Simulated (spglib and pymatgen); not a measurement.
```yaml
crystal:
  lattice:
    - [0.00000, 3.95987, 3.95987]
    - [3.95987, 0.00000, 3.95987]
    - [3.95987, 3.95987, 0.00000]
  atoms:
    - { symbol: Ca, position: [0.25000, 0.25000, 0.25000] }
    - { symbol: Dy, position: [0.00000, 0.00000, 0.00000] }
    - { symbol: Al, position: [0.62535, 0.12395, 0.62535] }
    - { symbol: Al, position: [0.62535, 0.62535, 0.12395] }
    - { symbol: Al, position: [0.62535, 0.62535, 0.62535] }
    - { symbol: Al, position: [0.12395, 0.62535, 0.62535] }
```

Question: Compute the reciprocal basis b1, b2, b3 (a_i·b_j = 2π δ_ij).

Answer: rows in 1/Å:
```
-0.7934   0.7934   0.7934
 0.7934  -0.7934   0.7934
 0.7934   0.7934  -0.7934
```

Zone volume 1.997 Å⁻³.

Question: Reduce the Γ-centred 5×5×5 Monkhorst–Pack mesh by symmetry and time reversal: how many points are left?

Answer: 10 of 125.

The structure is the DFT-relaxed one (GGA, GGA+U or r2SCAN) of Materials Project entry mp-1227230. By spglib and pymatgen, symprec 0.01 Å.
